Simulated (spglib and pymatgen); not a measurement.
## N₂ structure problem

Space group R-3c, hexagonal axes (No. 167); a = b = 9.862 Å, c = 13.207 Å, α = β = 90.00°, γ = 120.00°

```json
[
 {"atom": "N", "site": "36f", "symmetry": "1", "x": "0.0531", "y": "0.2684", "z": "0.2261"},
 {"atom": "N", "site": "12c", "symmetry": "3.", "x": "0.0000", "y": "0.0000", "z": "0.0419"}
]
```

Question: List the spots of the zero-order Laue zone for the beam along [110].

Answer: one of each Friedel pair, out to 0.62 1/Å (kinematic intensities, thin crystal, no double diffraction; above 0.5 % of the strongest):

```json
[
 {"hkl": "2 -2 -2", "g (1/Å)": "0.279", "d (Å)": "3.586", "I (%)": "100"},
 {"hkl": "1 -1 -4", "g (1/Å)": "0.325", "d (Å)": "3.080", "I (%)": "87"},
 {"hkl": "3 -3 0", "g (1/Å)": "0.351", "d (Å)": "2.847", "I (%)": "55"},
 {"hkl": "2 -2 4", "g (1/Å)": "0.383", "d (Å)": "2.612", "I (%)": "39"},
 {"hkl": "006", "g (1/Å)": "0.454", "d (Å)": "2.201", "I (%)": "83"},
 {"hkl": "4 -4 2", "g (1/Å)": "0.492", "d (Å)": "2.032", "I (%)": "17"},
 {"hkl": "4 -4 -4", "g (1/Å)": "0.558", "d (Å)": "1.793", "I (%)": "53"},
 {"hkl": "3 -3 6", "g (1/Å)": "0.574", "d (Å)": "1.741", "I (%)": "5.4"},
 {"hkl": "3 -3 -6", "g (1/Å)": "0.574", "d (Å)": "1.741", "I (%)": "14"},
 {"hkl": "5 -5 -2", "g (1/Å)": "0.605", "d (Å)": "1.654", "I (%)": "2.7"},
 {"hkl": "1 -1 8", "g (1/Å)": "0.617", "d (Å)": "1.621", "I (%)": "2.3"}
]
```

Coordinates from mp-568584 of the Materials Project (computed, not measured). By spglib and pymatgen, symprec 0.01 Å.
